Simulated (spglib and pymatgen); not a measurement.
Given:

```yaml
crystal:
  lattice:
    - [2.63924, -1.52444, 0.00000]
    - [2.63924, 1.52444, 0.00000]
    - [-1.69905, 0.00000, 6.31860]
  atoms:
    - { symbol: Li, position: [0.51469, 0.48531, 0.50000] }
    - { symbol: Ag, position: [0.99563, 0.00437, 0.00000] }
    - { symbol: F, position: [0.89119, 0.87473, 0.67074] }
    - { symbol: F, position: [0.12527, 0.10881, 0.32926] }
```

What is the symmetry of this crystal? Give space group, standard cell and sites.

Monoclinic, point group 2, Pearson symbol mS8; the primitive cell holds 4 atoms. Sites, in one of the equivalent choices of origin:

Space group C2 (No. 5); a = 5.2785 Å, b = 3.0489 Å, c = 6.5431 Å, α = γ = 90.00°, β = 105.05°

```
atom  site  symmetry       x       y       z
----  ----  --------  ------  ------  ------
Li      2b         2  0.5000  0.9853  0.5000
Ag      2a         2  0.0000  0.0044  0.0000
F       4c         1  0.1170  0.9918  0.3293
```

Structure: Materials Project mp-752767, relaxed with DFT. Analysis: spglib and pymatgen, 0.01 Å.
